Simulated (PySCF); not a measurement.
Gas-phase reaction: 4 C₂H₅F + C₆H₆ → CH₂FCF₃ + 3 C₄H₈ (isobutene)

Energies from PySCF, thermal terms from the rigid-rotor harmonic-oscillator model, ideal gas at 1 bar. † marks an energy on the PBE0/def2-TZVP geometry and frequencies; other levels use their own. MP2 freezes the core. 6-31G* has spherical d functions here. All species are closed-shell singlets. B3LYP is the form with VWN-RPA correlation. MP2 isn't extrapolated to the basis-set limit; its ΔH°(298 K) is 41.5 kJ in def2-SVP and 67.3 kJ in def2-TZVPP. The harmonic model lacks anharmonicity and excited electronic states, which grow with temperature; levels with a mode under 35 cm⁻¹ are left out. Internal rotation in C₂H₅F, CH₂FCF₃, C₄H₈ (isobutene) is treated as a harmonic vibration of one conformer, which makes the entropy rough.

| level | ΔE electronic, kJ | ΔH°(298 K), kJ | ΔS°(298 K), J/K | ΔG°(1200 K), kJ |
|---|---|---|---|---|
| B3LYP/6-31G* | 55 | 47 | -136 | 189 |
| HF/6-31G* | 57 | 49 | -141 | 196 |
| M06-2X/def2-TZVP† | 57 | 50 | -138 | 193 |
| MP2/def2-SVP† | 49 | 42 | -138 | 185 |
| MP2/def2-TZVPP† | 75 | 67 | -138 | 211 |
| PBE/def2-SVP | 48 | 39 | -134 | 176 |
| PBE/def2-TZVP† | 75 | 67 | -138 | 211 |
| PBE0/def2-TZVP | 73 | 65 | -138 | 209 |
| r2SCAN/def2-TZVP† | 64 | 56 | -138 | 200 |
| ωB97X-V/def2-TZVP† | 59 | 51 | -138 | 194 |
ΔH° is lowest at PBE/def2-SVP and highest at PBE/def2-TZVP†. No reference value is set beside these.
